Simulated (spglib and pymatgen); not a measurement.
# Sr2FeN2: one structure

```cif
data_Fe5N10Sr10
_chemical_formula_sum 'Sr10 Fe5 N10'
_space_group_name_H-M_alt 'P-1'
_space_group_IT_number 2
_space_group_name_Hall '-P 1'
_cell_length_a 6.55185
_cell_length_b 8.66721
_cell_length_c 8.89041
_cell_angle_alpha 90.128
_cell_angle_beta 109.551
_cell_angle_gamma 102.255
loop_
_space_group_symop_operation_xyz
  'x, y, z'
  '-x, -y, -z'
loop_
_atom_site_label
_atom_site_type_symbol
_atom_site_symmetry_multiplicity
_atom_site_Wyckoff_symbol
_atom_site_fract_x
_atom_site_fract_y
_atom_site_fract_z
_atom_site_occupancy
Sr1 Sr 2 i 0.10930 0.84910 0.18010 1
Sr2 Sr 2 i 0.76930 0.43460 0.06490 1
Sr3 Sr 2 i 0.85610 0.13550 0.35690 1
Sr4 Sr 2 i 0.36940 0.29790 0.26740 1
Sr5 Sr 2 i 0.38250 0.30210 0.66780 1
Fe1 Fe 1 f 0.50000 0.00000 0.50000 1
Fe2 Fe 2 i 0.10050 0.52960 0.40790 1
Fe3 Fe 2 i 0.58610 0.89280 0.02060 1
N1 N 2 i 0.23820 0.06900 0.43120 1
N2 N 2 i 0.67900 0.71370 0.04450 1
N3 N 2 i 0.70630 0.10640 0.04080 1
N4 N 2 i 0.19770 0.55640 0.23870 1
N5 N 2 i 0.20010 0.55960 0.63160 1
```

Compute the powder pattern for neutron radiation (λ = 1.5401 Å).

Simulated powder pattern, neutron, λ = 1.5401 Å (kinematic, ideal powder, no thermal factors, coherent scattering alone; the 30 strongest lines at most, above 1 %, up to 2θ = 90°):

```tsv
2θ (°)	d (Å)	I/Imax (%)	hkl
14.89	5.941	17	(-1 0 1)
16.03	5.524	20	(1 -1 0)
21.02	4.221	20	(020)
21.32	4.163	20	(-1 0 2)
22.81	3.894	21	(1 -2 0)+(0 -2 1)
24.34	3.652	22	(021)
24.50	3.630	46	(012)
24.53	3.625	43	(1 1 -2)
29.15	3.060	20	(2 -1 0)
29.67	3.007	29	(200)
30.37	2.940	43	(-1 0 3)
31.27	2.857	22	(022)
31.28	2.856	18	(1 2 -2)+(-2 2 1)
31.88	2.804	100	(1 -3 0)
32.12	2.784	24	(003)
33.79	2.650	54	(210)
40.54	2.223	90	(-1 0 4)
41.99	2.149	39	(1 -4 0)
43.08	2.097	18	(113)
45.37	1.997	23	(-2 3 3)
45.43	1.994	29	(3 -2 0)
47.69	1.905	19	(033)
48.79	1.864	38	(140)
48.90	1.860	35	(3 1 -3)
56.20	1.635	18	(2 -3 3)
61.99	1.495	25	(-4 3 3)
63.11	1.471	20	(-1 0 6)
66.63	1.402	50	(2 -6 0)+(4 2 -2)
71.07	1.325	22	(420)
81.14	1.184	21	(-3 6 4)
```

The structure is the DFT-relaxed one (GGA, GGA+U or r2SCAN) of Materials Project entry mp-28771. Worked out with spglib and pymatgen to 0.01 Å.
